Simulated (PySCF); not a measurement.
Gas-phase reaction: 3 H3SiCCH ⇌ c-Si3H6 + C6H6

Computed with PySCF and rigid-rotor harmonic-oscillator thermochemistry at 1 bar. † marks an energy on the PBE0/def2-TZVP geometry and frequencies; other levels use their own. All species are closed-shell singlets. B3LYP is the form with VWN-RPA correlation. c-Si3H6: computed as isolated molecules; such fragments, hydroxides, amides, oligomers or adducts are transient or little studied in the gas.

```tsv
level	ΔH°(298 K), kJ
B3LYP/def2-TZVP†	(withheld)
BLYP/def2-TZVP†	-321
HF/def2-TZVP†	(withheld)
PBE/def2-TZVP†	-454
PBE0/def2-TZVP	-470
```

### Question
Some entries are withheld; supply them.

### Answer

- B3LYP/def2-TZVP†, ΔH°(298 K), kJ: -353
- HF/def2-TZVP†, ΔH°(298 K), kJ: -273
